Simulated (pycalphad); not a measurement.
# Phase fractions of Al-27.22Li (wt.%)

Source of the numbers: pycalphad with the COST 507 light-alloy database (1999); pressure 1 atm. These are 1990s assessments: newer ones move some temperatures and phases. Amounts are mole fractions of atoms. Kinetics are ignored, which matters at the lower temperatures.

| T (K) | liquid | ALLI | AL2LI3 |
|---|---|---|---|
| 975 | 1.000 | - | - |
| 925 | 0.525 | 0.475 | - |
| 875 | 0.306 | 0.694 | - |
| 825 | 0.208 | 0.792 | - |
| 775 | - | 0.157 | 0.843 |
| 725 | - | 0.138 | 0.862 |
| 675 | - | 0.124 | 0.876 |
| 625 | - | 0.115 | 0.885 |
| 575 | - | 0.107 | 0.893 |
| 525 | - | 0.101 | 0.899 |
| 475 | - | 0.095 | 0.905 |
| 425 | - | 0.091 | 0.909 |
| 375 | - | 0.087 | 0.913 |

Database names, with the compositions (at.%) that they take in these runs: ALLI: Li 51-55 Al 45-49; AL2LI3: Li 60 Al 40.
